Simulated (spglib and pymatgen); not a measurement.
## PrCrTeO6 structure problem

This cell was written in a non-standard basis with a shifted origin.

```
CELL_PARAMETERS angstrom
      7.83760    -4.52504    10.34232
     -2.61253     4.52504     0.00000
     -2.61253     4.52504    10.34232
ATOMIC_POSITIONS crystal
  Cr 0.39566 0.15613 0.07659
  Cr 0.06232 0.32280 0.90992
  O  0.36508 0.37778 0.50101
  O  0.09290 0.10114 0.48549
  O  0.35509 0.83782 0.01100
  O  0.73898 0.25168 0.62711
  O  0.09290 0.69733 0.27319
  O  0.71900 0.22724 0.35939
  O  0.35509 0.27160 0.22330
  O  0.36508 0.78159 0.71331
  O  0.10289 0.64110 0.97550
  O  0.71900 0.70173 0.14709
  O  0.73898 0.77719 0.83941
  O  0.10289 0.20732 0.76320
  Pr 0.72899 0.73946 0.49325
  Pr 0.72899 0.23946 0.99325
  Te 0.06232 0.82280 0.40992
  Te 0.39566 0.65613 0.57659
```

Task: What is the symmetry of this crystal? Give space group, standard cell and sites.

Result: Trigonal, point group -3m, Pearson symbol hP18; the primitive cell holds 18 atoms. Sites, in one of the equivalent choices of origin:

Space group P-31c (No. 163); a = b = 5.225 Å, c = 10.342 Å, α = β = 90.00°, γ = 120.00°

```json
[
 {"atom": "Pr", "site": "2b", "symmetry": "-3..", "x": "0.0000", "y": "0.0000", "z": "0.0000"},
 {"atom": "Cr", "site": "2c", "symmetry": "3.2", "x": "0.3333", "y": "0.6667", "z": "0.2500"},
 {"atom": "Te", "site": "2d", "symmetry": "3.2", "x": "0.6667", "y": "0.3333", "z": "0.2500"},
 {"atom": "O", "site": "12i", "symmetry": "1", "x": "0.3739", "y": "0.0100", "z": "0.3562"}
]
```

Coordinates from mp-1190273 of the Materials Project (computed, not measured). Worked out with spglib and pymatgen to 0.01 Å.
